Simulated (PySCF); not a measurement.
Br3Si, multiplicity 2. Atoms are numbered in the order given.

```xyz
4

Si     0.0000     0.0000     0.6383
Br     1.8271     1.0549    -0.0851
Br    -1.8271     1.0549    -0.0851
Br     0.0000    -2.1098    -0.0851
```
Charge 0, spin multiplicity 2.

Geometry optimised at r2SCAN-D4/def2-SVP.

Computed with PBE/def2-TZVP (PySCF).

ESP charges are fitted to the potential on shells at 1.4 to 2.0 van der Waals radii. Atomic charges (e):

| atom | Löwdin | ESP fit | Mulliken spin |
|---|---|---|---|
| Si1 | [?] | 0.08 | 0.65 |
| Br2 | [?] | -0.03 | 0.12 |
| Br3 | [?] | -0.03 | 0.12 |
| Br4 | [?] | -0.03 | 0.12 |

**Question.** Fill in the missing entries. (The exact figures need the calculation; the answer reports its results.)

**Answer.** 
- Si1, Löwdin: -0.62
- Br2, Löwdin: 0.21
- Br3, Löwdin: 0.21
- Br4, Löwdin: 0.21

Computed Mayer and Wiberg (Löwdin basis) orders of the bonds:
```tsv
bond	Mayer	Wiberg
Si1–Br2	1.22	1.89
Si1–Br3	1.22	1.89
Si1–Br4	1.22	1.89
```
